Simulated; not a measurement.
Input file for the program: R-PBE/def2-TZVPP on CH6BFSi (SMILES CB(F)[SiH3]), a point of a torsion scan.

Input for the program:
```yaml
crystal:
  periodic: [false, false, false]
  atoms:
    - {symbol: C, position_ang: [1.56336355, 0.20034674, -0.15044007]}
    - {symbol: B, position_ang: [0.24442838, -0.28465209, 0.57318112]}
    - {symbol: F, position_ang: [0.42294490, -0.95498483, 1.70549808]}
    - {symbol: Si, position_ang: [-1.59556567, -0.00232523, -0.10470990]}
    - {symbol: H, position_ang: [1.96427819, -0.62639049, -0.74036566]}
    - {symbol: H, position_ang: [2.34673773, 0.47434632, 0.55497020]}
    - {symbol: H, position_ang: [1.40903940, 1.02907432, -0.83656661]}
    - {symbol: H, position_ang: [-1.92767035, 1.42562220, -0.22035981]}
    - {symbol: H, position_ang: [-2.64897041, -0.60158032, 0.72234964]}
    - {symbol: H, position_ang: [-1.77458347, -0.55458240, -1.45600811]}
basis:
  gaussian:
    orbitals: def2-TZVPP
hamiltonian:
  xc: {name: PBE}
scf: {lower_state_search: off}
```

The head of its log:

```
WARN dft: RAYON_NUM_THREADS=1 ignored (pool sized by the plan → 1); use --threads N
Functional definition: PBE
these checks for a lower state are left out or cut short: stability, starts, cluster_reference, orbital_swaps, neighbouring_geometries, increment
integrals: 0.12 GiB planned
1147 factors; their error is unknown
mean field: 0.89 GiB planned
mean field evaluation 1: about -12390.2838 eV, gradient 6.4e1 eV
mean field evaluation 2: about -12381.0040 eV, gradient 8.3e1 eV
```

Predict the final total energy.

-455.6653 hartree.
